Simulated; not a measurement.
Troubleshooting the program: a failed run on Co2CdSe4 (Fd-3m, 14 atoms in the cell). The aim is a self-consistent single point with DFT, PBE, plane waves, default PAW files.

Cell that was meant: a = 7.4408 Å, b = 7.4408 Å, c = 7.4408 Å, α = 60.00°, β = 60.00°, γ = 60.00°.

Part of the input:

Input for the program:
```yaml
    - [5.261466, 0.000000, 5.261466]
    - [5.261466, 5.261466, 0.000000]
  atoms:
    - { symbol: Co, position: [1.315366, 1.315366, 1.315366], spin: 3.0 }
    - { symbol: Co, position: [1.315366, 3.946100, 3.946100], spin: 3.0 }
    - { symbol: Co, position: [3.946100, 1.315366, 3.946100], spin: 3.0 }
    - { symbol: Co, position: [3.946100, 3.946100, 1.315366], spin: 3.0 }
    - { symbol: Cd, position: [7.892199, 7.892199, 7.892199] }
    - { symbol: Cd, position: [5.261466, 5.261466, 5.261466] }
    - { symbol: Se, position: [3.815615, 3.815615, 3.815615] }
    - { symbol: Se, position: [3.815615, 6.707317, 6.707317] }
    - { symbol: Se, position: [6.707317, 3.815615, 6.707317] }
    - { symbol: Se, position: [6.707317, 6.707317, 3.815615] }
    - { symbol: Se, position: [9.338050, 9.338050, 9.338050] }
    - { symbol: Se, position: [9.338050, 6.446348, 6.446348] }
    - { symbol: Se, position: [6.446348, 9.338050, 6.446348] }
    - { symbol: Se, position: [6.446348, 6.446348, 9.338050] }
kpoints:
  mp_grid: { grid: [2, 2, 2] }
hamiltonian:
```

Output (repeated stretches shortened):

```
SCF iter   1: F=—  HF=-73939.334003 eV  |F-HF|=—  |Δ(HF+E_count)|=         —  Δρ=2.37e-1 (↑1.27e-1 ↓2.37e-1)  dr2=3.04e2  dr2_m=1.81e1  M=7.137 μB ∫|m|=7.886 μB  β_m=0.30  ethr=3.10e-3  ⟨swp⟩=20.6  Hψ=14121  notcnv=0  defer=26
Mixer restart at iter 1: flushing history
all-band conjugate gradients solve this SCF's bands
preconditioner: auto → none
   [... lines left out ...]
SCF iter  37: F=—  HF=-74341.212132 eV  |F-HF|=—  |Δ(HF+E_count)|=   9.82e-9  S|Δr|=    0.00e0  Δρ=4.13e-6 (↑1.51e-6 ↓4.13e-6)  dr2=1.02e-7  dr2_m=7.38e-9  M=4.197 μB ∫|m|=6.010 μB  β_m=0.32  ethr=1.51e-10  ⟨swp⟩=2.8  Hψ=1997  notcnv=0  defer=170
SCF iter  38: F=-74341.212132 eV  HF=-74341.212132 eV  |F-HF|=4.32e-8  |Δ(HF+E_count)|=   3.26e-9  S|Δr|=    0.00e0  Δρ=3.42e-6 (↑1.46e-6 ↓3.42e-6)  dr2=5.68e-8  dr2_m=9.59e-9  M=4.197 μB ∫|m|=6.010 μB  ethr=4.24e-11  ⟨swp⟩=44.9  Hψ=19584  notcnv=0
Error: refused after 38 iterations: one_centre_occupation = 1.33e1 (threshold 2.00e0); read on the Se atom at site 10 (counted from 0), in its partial waves of l = 1. The loop had accepted its state. The figure is how many electrons the atom's PAW partial-wave expansion lays in one spin orbital inside its sphere. Of a state that the partial waves describe, at an atom whose sphere does not reach far into another's, it is at most what a level can hold: about one, and more with the corrected tetrahedra; the threshold leaves room over one. Most likely the run has filled a ghost state, a level that the dataset's projectors bind and the atom lacks (a dataset that is sound under one [...]
```

### Question
What caused this, and what should be changed?

### Answer
The fault is fractional and Cartesian coordinates mixed up. Numbers meant as fractions of the cell vectors were read as lengths, or the reverse, so the atoms sit in the wrong places. To fix it, make label and numbers agree, by changing either. The run ended without a result after 38 iterations.

On the sound input: the starting cell was generated: these elements placed on a structure prototype, without a prior relaxation; it need not be a known phase or ordering of this composition. Its lattice was rescaled by a random factor within 2.5 % of one. The starting moments vanished: the run ended non-magnetic, which need not be the lowest state. The program warned that a starting moment was not kept. Forces in this geometry exceed 1 eV/Å.
